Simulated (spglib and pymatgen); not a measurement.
Space group P4/nmm, origin choice 1 (No. 129); a = b = 4.048 Å, c = 7.853 Å, α = β = γ = 90.00°

```
atom  site  symmetry       x       y       z
----  ----  --------  ------  ------  ------
Gd      2c       4mm  0.0000  0.5000  0.3557
Ti      2a      -4m2  0.0000  0.0000  0.0000
Ge      2c       4mm  0.5000  0.0000  0.2308
```

In the conventional cell, repeated periodically, the Ge atom at (0.5000, 0.0000, 0.2308) of the first cell is replaced by Sc; no atom relaxes.

### Question
Which space group has the crystal after this change?

### Answer
Tetragonal, point group 4mm (order 8, from 16), Pearson symbol tP6. Sites in one of the equivalent settings:

Space group P4mm (No. 99); a = 4.0482 Å, b = 4.0482 Å, c = 7.8526 Å, α = 90.00°, β = 90.00°, γ = 90.00°

| atom | site | symmetry | x | y | z |
|---|---|---|---|---|---|
| Gd | 1a | 4mm | 0.0000 | 0.0000 | 0.3557 |
| Gd | 1b | 4mm | 0.5000 | 0.5000 | 0.6443 |
| Ti | 2c | 2mm. | 0.0000 | 0.5000 | 0.0000 |
| Sc | 1b | 4mm | 0.5000 | 0.5000 | 0.2308 |
| Ge | 1a | 4mm | 0.0000 | 0.0000 | 0.7692 |

Structure: Materials Project mp-20869, relaxed with DFT. (spglib and pymatgen; tolerance 0.01 Å.)
